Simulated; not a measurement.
Input for C₂H₂BFO₂, SMILES O1B(F)C(C1)=O, B3LYP-D3(BJ)/def2-SVP.

Input for the program:
```yaml
crystal:
  periodic: [false, false, false]
  atoms:
    - {symbol: O, position_ang: [1.17821828, 1.72102022, -0.00000000]}
    - {symbol: C, position_ang: [0.38708841, 0.82471160, 0.00000000]}
    - {symbol: C, position_ang: [-1.15325936, 0.82303337, 0.00000000]}
    - {symbol: O, position_ang: [-1.19342946, -0.62085834, 0.00000000]}
    - {symbol: B, position_ang: [0.15462820, -0.77755322, -0.00000000]}
    - {symbol: F, position_ang: [0.79834063, -1.91799847, -0.00000000]}
    - {symbol: H, position_ang: [-1.61974580, 1.23099373, -0.89723014]}
    - {symbol: H, position_ang: [-1.61974580, 1.23099373, 0.89723013]}
basis:
  gaussian:
    orbitals: def2-SVP
hamiltonian:
  xc: b3lyp
  dispersion: d3bj
relax: {f_tol: 0.002, max_steps: 200}
```

Log of the run:

```
WARN dft: RAYON_NUM_THREADS=2 ignored (pool sized by the plan → 2); use --threads N
Functional definition: B3LYP
integrals: 0.04 GiB planned
1027 factors; integrals over basis functions are off by at most 4.4e-4 eV
mean field: 0.35 GiB planned
mean field evaluation 1: about -9582.4939 eV, gradient 5.4e1 eV
mean field evaluation 2: about -9574.2611 eV, gradient 8.8e1 eV
mean field evaluation 4: about -9587.7904 eV, gradient 4.4e0 eV
mean field evaluation 8: about -9587.8810 eV, gradient 2.9e-1 eV
mean field evaluation 16: about -9587.8812 eV, gradient 5.0e-5 eV
mean field -9587.88117869 eV, -352.3481344174 hartree, gradient 5.0e-5 eV, S^2 0.000000; 0 other end points of the search recorded, 0 dependent functions left out
the calculation of the forces begins
reference -9587.88137952 eV, -352.3481417979 hartree; 22, 22 occupied and 72, 72 virtual orbitals, 1027 factors
relax step   1: F+E_penalty+E_count = -9588.12596673 eV  Δ(F+E_penalty+E_count) = +0.000e0 eV  max|allowed force component| = 5.285e-1 eV/Å  Δτ_max = 0.0000 Å  (30 SCF iters, accepted)
these checks for a lower state are left out or cut short: starts, cluster_reference, orbital_swaps, neighbouring_geometries, increment
integrals: 0.04 GiB planned
1027 factors; integrals over basis functions are off by at most 4.5e-4 eV
mean field: 0.35 GiB planned
mean field -9587.89776501 eV, -352.3487439536 hartree, gradient 1.6e-5 eV, S^2 0.000000; 0 other end points of the search recorded, 0 dependent functions left out
the calculation of the forces begins
reference -9587.89796627 eV, -352.3487513498 hartree; 22, 22 occupied and 72, 72 virtual orbitals, 1027 factors
relax step   2: F+E_penalty+E_count = -9588.14192023 eV  Δ(F+E_penalty+E_count) = -1.595e-2 eV  max|allowed force component| = 2.272e-1 eV/Å  Δτ_max = 0.0149 Å  (35 SCF iters, accepted)
these checks for a lower state are left out or cut short: starts, cluster_reference, orbital_swaps, neighbouring_geometries, increment
integrals: 0.04 GiB planned
1027 factors; integrals over basis functions are off by at most 4.6e-4 eV
mean field: 0.35 GiB planned
mean field evaluation 32: about -9587.9016 eV, gradient 1.6e-5 eV
mean field -9587.90163693 eV, -352.3488862440 hartree, gradient 1.6e-5 eV, S^2 0.000000; 0 other end points of the search recorded, 0 dependent functions left out
the calculation of the forces begins
reference -9587.90183857 eV, -352.3488936543 hartree; 22, 22 occupied and 72, 72 virtual orbitals, 1027 factors
relax step   3: F+E_penalty+E_count = -9588.14539435 eV  Δ(F+E_penalty+E_count) = -3.474e-3 eV  max|allowed force component| = 6.177e-2 eV/Å  Δτ_max = 0.0157 Å  (35 SCF iters, accepted)
these checks for a lower state are left out or cut short: starts, cluster_reference, orbital_swaps, neighbouring_geometries, increment
integrals: 0.04 GiB planned
1027 factors; integrals over basis functions are off by at most 4.6e-4 eV
mean field: 0.35 GiB planned
mean field -9587.90177536 eV, -352.3488913313 hartree, gradient 7.6e-6 eV, S^2 0.000000; 0 other end points of the search recorded, 0 dependent functions left out
the calculation of the forces begins
reference -9587.90197710 eV, -352.3488987452 hartree; 22, 22 occupied and 72, 72 virtual orbitals, 1027 factors
relax step   4: F+E_penalty+E_count = -9588.14551595 eV  Δ(F+E_penalty+E_count) = -1.216e-4 eV  max|allowed force component| = 1.928e-2 eV/Å  Δτ_max = 0.0031 Å  (27 SCF iters, accepted)
these checks for a lower state are left out or cut short: starts, cluster_reference, orbital_swaps, neighbouring_geometries, increment
integrals: 0.04 GiB planned
1027 factors; integrals over basis functions are off by at most 4.5e-4 eV
mean field: 0.35 GiB planned
mean field -9587.90176324 eV, -352.3488908858 hartree, gradient 1.2e-5 eV, S^2 0.000000; 0 other end points of the search recorded, 0 dependent functions left out
the calculation of the forces begins
reference -9587.90196498 eV, -352.3488982996 hartree; 22, 22 occupied and 72, 72 virtual orbitals, 1027 factors
relax step   5: F+E_penalty+E_count = -9588.14553786 eV  Δ(F+E_penalty+E_count) = -2.191e-5 eV  max|allowed force component| = 1.398e-2 eV/Å  Δτ_max = 0.0017 Å  (27 SCF iters, accepted)
these checks for a lower state are left out or cut short: starts, cluster_reference, orbital_swaps, neighbouring_geometries, increment
integrals: 0.04 GiB planned
1027 factors; integrals over basis functions are off by at most 4.5e-4 eV
mean field: 0.35 GiB planned
mean field -9587.90176693 eV, -352.3488910215 hartree, gradient 7.6e-5 eV, S^2 0.000000; 0 other end points of the search recorded, 0 dependent functions left out
the calculation of the forces begins
reference -9587.90196868 eV, -352.3488984355 hartree; 22, 22 occupied and 72, 72 virtual orbitals, 1027 factors
relax step   6: F+E_penalty+E_count = -9588.14553624 eV  Δ(F+E_penalty+E_count) = +1.621e-6 eV  max|allowed force component| = 1.119e-2 eV/Å  Δτ_max = 0.0006 Å  (23 SCF iters, rejected (line search))
these checks for a lower state are left out or cut short: starts, cluster_reference, orbital_swaps, neighbouring_geometries, increment
integrals: 0.04 GiB planned
1027 factors; integrals over basis functions are off by at most 4.5e-4 eV
mean field: 0.35 GiB planned
mean field -9587.90176645 eV, -352.3488910038 hartree, gradient 3.9e-5 eV, S^2 0.000000; 0 other end points of the search recorded, 0 dependent functions left out
the calculation of the forces begins
reference -9587.90196819 eV, -352.3488984178 hartree; 22, 22 occupied and 72, 72 virtual orbitals, 1027 factors
relax step   7: F+E_penalty+E_count = -9588.14554136 eV  Δ(F+E_penalty+E_count) = -3.508e-6 eV  max|allowed force component| = 1.381e-3 eV/Å  Δτ_max = 0.0003 Å  (22 SCF iters, accepted)
integrals: 0.04 GiB planned
1027 factors; integrals over basis functions are off by at most 4.5e-4 eV
mean field: 0.35 GiB planned
mean field evaluation 64: about -9587.8394 eV, gradient 2.1e0 eV
mean field -9587.90176645 eV, -352.3488910038 hartree, gradient 3.9e-5 eV, S^2 0.000000; 1 other end points of the search recorded, 0 dependent functions left out
the calculation of the forces begins
reference -9587.90196819 eV, -352.3488984178 hartree; 22, 22 occupied and 72, 72 virtual orbitals, 1027 factors
Total energy: -9588.14574311 eV, -352.3578569806 hartree
Atom 0 at     1.205204     1.702047    -0.000000 Å, force    -0.000331     0.000250    -0.000000 eV/Å
Atom 1 at     0.388688     0.827653    -0.000000 Å, force    -0.000824    -0.001381     0.000000 eV/Å
Atom 2 at    -1.165838     0.832277    -0.000000 Å, force     0.000646     0.000791     0.000000 eV/Å
Atom 3 at    -1.194474    -0.632791    -0.000000 Å, force     0.000659     0.000140     0.000000 eV/Å
Atom 4 at     0.157905    -0.785007     0.000000 Å, force    -0.000027     0.000545     0.000000 eV/Å
Atom 5 at     0.819579    -1.915104     0.000000 Å, force     0.000373    -0.000716    -0.000000 eV/Å
Atom 6 at    -1.639484     1.242634    -0.905917 Å, force    -0.000247     0.000185    -0.000220 eV/Å
Atom 7 at    -1.639484     1.242634     0.905917 Å, force    -0.000247     0.000185     0.000220 eV/Å
Dipole moment:    -0.339427     0.102936    -0.000000 e Å
```

The run converged.
